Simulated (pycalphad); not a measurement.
## Phase fractions of Al-70.53Cu (wt.%)

All values are pycalphad results on the COST 507 light-alloy database (1999) (1 atm), not direct measurements. The database dates from 1999; later assessments differ in places, in temperatures and in the compounds included. Phase fractions are per mole of atoms.

| T (°C) | liquid | ALCU_EPSILON | ALCU_ETA | ALCU_THETA | ALCU_ZETA |
|---|---|---|---|---|---|
| 857 | 1.000 | - | - | - | - |
| 777 | 0.518 | 0.482 | - | - | - |
| 697 | 0.292 | 0.708 | - | - | - |
| 617 | 0.026 | - | 0.974 | - | - |
| 537 | - | - | 1.000 | - | - |
| 417 | - | - | 0.983 | - | 0.017 |
| 337 | - | - | 0.946 | - | 0.054 |
| 257 | - | - | 0.929 | - | 0.071 |

Database names, with the compositions (at.%) that they take in these runs: ALCU_EPSILON: Cu 54-57 Al 43-46; ALCU_ETA: Cu 50 Al 49; ALCU_THETA: Al 67 Cu 33; ALCU_ZETA: Cu 55 Al 45.
